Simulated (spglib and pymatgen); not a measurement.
Space group P-1 (No. 2); a = 7.252 Å, b = 7.573 Å, c = 10.782 Å, α = 94.82°, β = 105.03°, γ = 109.13°

```
atom  site  symmetry       x       y       z
----  ----  --------  ------  ------  ------
Sm      2i         1  0.6091  0.4158  0.2869
H       2i         1  0.7516  0.1056  0.3588
H       2i         1  0.7832  0.0890  0.2172
H       2i         1  0.3710  0.7413  0.1048
H       2i         1  0.3040  0.9180  0.1086
I       2i         1  0.2161  0.6350  0.3327
I       2i         1  0.1969  0.1476  0.4323
I       2i         1  0.2249  0.2661  0.9520
O       2i         1  0.0608  0.4440  0.7524
O       2i         1  0.2693  0.4422  0.2505
O       2i         1  0.2086  0.5356  0.4819
O       2i         1  0.3574  0.2772  0.5976
O       2i         1  0.8644  0.0942  0.5294
O       2i         1  0.4031  0.1507  0.3644
O       2i         1  0.5811  0.6285  0.1294
O       2i         1  0.3934  0.1996  0.0833
O       2i         1  0.0822  0.0336  0.8484
O       2i         1  0.7290  0.1530  0.2755
O       2i         1  0.2554  0.7799  0.1087
```

Q: List the strongest reflections for Fe Kα radiation (λ = 1.93735 Å).

A: Simulated powder pattern, Fe Kα, λ = 1.93735 Å (kinematic, ideal powder, no thermal factors, no anomalous dispersion; the 30 strongest lines at most, above 1 %, up to 2θ = 90°):

| 2θ (°) | d (Å) | I/Imax (%) | hkl |
|---|---|---|---|
| 10.86 | 10.234 | 89 | (001) |
| 15.84 | 7.031 | 83 | (010) |
| 18.62 | 5.989 | 97 | (1 -1 0) |
| 20.41 | 5.468 | 56 | (-1 1 1) |
| 26.22 | 4.271 | 33 | (1 1 -1) |
| 27.01 | 4.148 | 37 | (-1 1 2) |
| 29.42 | 3.815 | 100 | (012) |
| 29.52 | 3.802 | 84 | (1 1 -2) |
| 30.29 | 3.708 | 42 | (1 -2 0) |
| 30.56 | 3.675 | 41 | (1 -1 2) |
| 31.59 | 3.559 | 32 | (-2 1 1) |
| 31.79 | 3.537 | 82 | (102) |
| 32.50 | 3.462 | 87 | (-1 2 1) |
| 32.85 | 3.425 | 37 | (-2 0 1) |
| 32.99 | 3.411 | 32 | (003) |
| 33.93 | 3.320 | 52 | (0 -1 3) |
| 34.54 | 3.263 | 70 | (200) |
| 34.86 | 3.234 | 74 | (-2 0 2) |
| 35.40 | 3.186 | 66 | (0 -2 2) |
| 36.61 | 3.084 | 30 | (2 -1 1) |
| 38.03 | 2.973 | 30 | (-2 2 1) |
| 40.25 | 2.815 | 34 | (1 2 -1) |
| 40.27 | 2.814 | 37 | (112) |
| 41.87 | 2.711 | 29 | (120) |
| 44.44 | 2.561 | 26 | (0 -1 4) |
| 46.43 | 2.457 | 36 | (2 -2 2) |
| 48.94 | 2.338 | 34 | (-2 1 4) |
| 59.57 | 1.950 | 29 | (-1 3 3) |
| 62.60 | 1.864 | 30 | (2 -1 4) |
| 64.30 | 1.820 | 27 | (3 1 -4) |

Structure: Materials Project mp-1204794, relaxed with DFT. Worked out with spglib and pymatgen to 0.01 Å.
